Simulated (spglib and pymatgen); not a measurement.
A powder of BaSn₃Pt is tetragonal.

Simulated powder pattern, Co Kα, λ = 1.79026 Å (kinematic, ideal powder, no thermal factors, no anomalous dispersion; the 18 strongest lines at most, above 1 %, up to 2θ = 90°):

| 2θ (°) | I/Imax (%) |
|---|---|
| 18.37 | 16 |
| 22.86 | 34 |
| 29.74 | 23 |
| 34.96 | 78 |
| 35.18 | 99 |
| 37.23 | 11 |
| 42.55 | 100 |
| 48.35 | 47 |
| 48.85 | 10 |
| 51.99 | 27 |
| 56.21 | 42 |
| 57.80 | 13 |
| 61.75 | 34 |
| 65.81 | 22 |
| 69.37 | 23 |
| 73.10 | 24 |
| 82.08 | 21 |
| 88.31 | 13 |

What lattice and cell parameters give these lines?

Centring I, a = b = 4.9337 Å, c = 11.2168 Å, α = β = γ = 90.00°. Lines: 18.37° (002), 22.86° (101), 29.74° (110), 34.96° (103), 35.18° (112), 37.23° (004), 42.55° (200), 48.35° (114), 48.85° (211), 51.99° (105), 56.21° (213), 57.80° (204), 61.75° (220), 65.81° (116), 69.37° (215), 73.10° (312), 82.08° (314), 88.31° (323). The structure behind the pattern has space group I4mm (No. 107); the lines alone need not fix it.

Coordinates from mp-30433 of the Materials Project (computed, not measured). By spglib and pymatgen, symprec 0.01 Å.
